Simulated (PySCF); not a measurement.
Vertical excitations of a molecule C2H4ClFOSi from TDDFT-PBE/def2-SVPD (PySCF), as energy in eV (oscillator strength): 3.01 (0.002), 4.96 (0.001), 5.27 (0.018), 5.60 (0.018), 5.82 (0.019), 6.01 (0.008), 6.45 (0.009), 6.67 (0.047), 6.78 (0.007), 7.01 (0.002). Lowest triplet (TDA): 2.30 eV. Geometry optimised at ωB97X-D3(BJ)/def2-SVP. Other conformers were not sampled.

**Question.** Identify the compound among the candidates.
(A) O=C[C@H](F)[SiH2]Cl
(B) C[Si@@](F)(Cl)C=O
(C) C=C(Cl)[Si@@H](O)F
(D) F[Si]1(Cl)COC1

**Answer.** B, C[Si@@](F)(Cl)C=O
